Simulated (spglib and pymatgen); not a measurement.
Ho2InPd2: tetragonal, a = 7.7345 Å, b = 7.7345 Å, c = 3.6017 Å, α = 90.00°, β = 90.00°, γ = 90.00°.

**Question.** Give the spacings of the planes (023) and (031) and the angle between them.

**Answer.** d(023) = 1.147 Å, d(031) = 2.096 Å, angle between normals 37.2°; both lie in the zone [-1 0 0].

**Question.** Give the spacings of the planes (133) and (321) and the angle between them.

**Answer.** d(133) = 1.078 Å, d(321) = 1.843 Å, angle between normals 40.7°; both lie in the zone [-3 8 -7].

**Question.** Give the spacings of the planes (-1 -1 2) and (-2 2 1) and the angle between them.

**Answer.** d(-1 -1 2) = 1.711 Å, d(-2 2 1) = 2.178 Å, angle between normals 54.9°; both lie in the zone [-5 -3 -4].

Structure: Materials Project mp-7241, relaxed with DFT. Worked out with spglib and pymatgen to 0.01 Å.
